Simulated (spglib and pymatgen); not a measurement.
A powder of Zr₃O is trigonal.

Simulated powder pattern, Cu Kα, λ = 1.54184 Å (kinematic, ideal powder, no thermal factors, no anomalous dispersion; the 18 strongest lines at most, above 1 %, up to 2θ = 90°):

```tsv
2θ (°)	I/Imax (%)
23.10	1.0
31.65	18
34.53	22
36.18	100
47.54	19
56.38	20
62.95	19
66.11	2.3
67.82	19
68.84	15
72.83	3.1
76.78	4.2
81.58	2.6
89.51	7.7
```

Q: Assign Miller indices and find the cell.

A: Centring R, a = 5.653 Å, b = 5.653 Å, c = 31.169 Å, α = 90.00°, β = 90.00°, γ = 120.00°. Lines: 23.10° (0 1 -1 5), 31.65° (1 1 -2 0), 34.53° (0 0 0 12), 36.18° (1 1 -2 6), 47.54° (1 1 -2 12), 56.38° (3 0 -3 0), 62.95° (1 1 -2 18), 66.11° (2 2 -4 0), 67.82° (0 3 -3 12)+(3 0 -3 12), 68.84° (2 2 -4 6), 72.83° (0 0 0 24), 76.78° (2 2 -4 12), 81.58° (1 1 -2 24), 89.51° (2 2 -4 18). The structure behind the pattern has space group R32, hexagonal axes (No. 155); the lines alone need not fix it.

Structure: Materials Project mp-561418, relaxed with DFT. Analysis: spglib and pymatgen, 0.01 Å.
